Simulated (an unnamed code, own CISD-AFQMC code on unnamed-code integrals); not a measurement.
ClFSi, SMILES `F[Si]Cl` (lower singlet) (charge 0, multiplicity 1). This singlet lies 2.72 eV below the relaxed triplet at the level composite: frozen-core CCSD(T) with HF/cc-pV5Z and the correlation energy extrapolated as X^-3 from cc-pVQZ and cc-pV5Z, plus CCSDT(Q) minus CCSD(T) in cc-pVDZ // PBE0-D3(BJ)/def2-TZVP (unnamed code).

Z-matrix (Å, degrees):
```
Si
F 1 1.6030
Cl 1 2.0796 2 100.63
```
Charge 0, multiplicity 1.

Frozen-core correlation energies in cc-pVDZ at a geometry from PBE0-D3(BJ)/def2-TZVP, on an HF energy of -847.94981 Ha (<S^2> = 0.00). Wave-function levels are from the unnamed code, the walk from an own CISD-AFQMC code on the unnamed code integrals (time step 0.005/Ha, trial state from CCSD amplitudes, largest double 0.10).

| level | correlation energy (mHa) |
|---|---|
| MP2 | -397.9 |
| CCSD | -421.2 |
| CCSD(T) | -430.5 |
| CCSDT(Q) | -432.3 |

What correlation energy does phaseless AFQMC give, and where does it lie among these levels?

-432.1 ± 0.3 mHa (one standard error). AFQMC minus each level: MP2 -34.2 mHa, CCSD -10.9 mHa, CCSD(T) -1.6 mHa, CCSDT(Q) +0.2 mHa.
